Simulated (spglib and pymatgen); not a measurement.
## CeSnPd in Pnma

Space group Pnma (No. 62); a = 7.5482 Å, b = 4.7401 Å, c = 7.9717 Å, α = β = γ = 90.00°

```csv
atom,site,symmetry,x,y,z
Ce,4c,.m.,0.0131,0.2500,0.2955
Sn,4c,.m.,0.1873,0.2500,0.9128
Pd,4c,.m.,0.2054,0.7500,0.0830
```

Question: Generate every atomic position in the conventional cell.

Answer: 12 atoms, in fractional coordinates:

| atom | x | y | z |
|---|---|---|---|
| Ce | 0.0131 | 0.2500 | 0.2955 |
| Ce | 0.4869 | 0.7500 | 0.7955 |
| Ce | 0.5131 | 0.2500 | 0.2045 |
| Ce | 0.9869 | 0.7500 | 0.7045 |
| Sn | 0.1873 | 0.2500 | 0.9128 |
| Sn | 0.3127 | 0.7500 | 0.4128 |
| Sn | 0.6873 | 0.2500 | 0.5872 |
| Sn | 0.8127 | 0.7500 | 0.0872 |
| Pd | 0.2054 | 0.7500 | 0.0830 |
| Pd | 0.2946 | 0.2500 | 0.5830 |
| Pd | 0.7054 | 0.7500 | 0.4170 |
| Pd | 0.7946 | 0.2500 | 0.9170 |

Coordinates from mp-21490 of the Materials Project (computed, not measured). By spglib and pymatgen, symprec 0.01 Å.
